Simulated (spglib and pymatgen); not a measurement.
# Ce₂In₈Rh structure problem

A powder of Ce2In8Rh is tetragonal.

Simulated powder pattern, Cu Kα, λ = 1.54184 Å (kinematic, ideal powder, no thermal factors, no anomalous dispersion; the 18 strongest lines at most, above 1 %, up to 2θ = 90°):

| 2θ (°) | I/Imax (%) |
|---|---|
| 18.86 | 4.2 |
| 20.22 | 2.9 |
| 27.79 | 4.8 |
| 30.59 | 34 |
| 34.81 | 100 |
| 36.76 | 18 |
| 38.26 | 56 |
| 40.06 | 9.3 |
| 44.47 | 3.1 |
| 54.10 | 23 |
| 55.22 | 19 |
| 60.07 | 4.9 |
| 64.45 | 7.8 |
| 66.95 | 28 |
| 67.44 | 14 |
| 68.18 | 11 |
| 70.38 | 3.3 |
| 81.90 | 6.6 |

Task: Index the lines and give the lattice centring and cell parameters.

Result: Centring P, a = 4.7051 Å, b = 4.7051 Å, c = 12.2248 Å, α = 90.00°, β = 90.00°, γ = 90.00°. Lines: 18.86° (100), 20.22° (101), 27.79° (111), 30.59° (112), 34.81° (113), 36.76° (005), 38.26° (200), 40.06° (114), 44.47° (006)+(203), 54.10° (205), 55.22° (220), 60.07° (206)+(223), 64.45° (312), 66.95° (313), 67.44° (118), 68.18° (225), 70.38° (314), 81.90° (400)+(209). The structure behind the pattern has space group P4/mmm (No. 123); the lines alone need not fix it.

Structure: Materials Project mp-1206465, relaxed with DFT. Analysis: spglib and pymatgen, 0.01 Å.
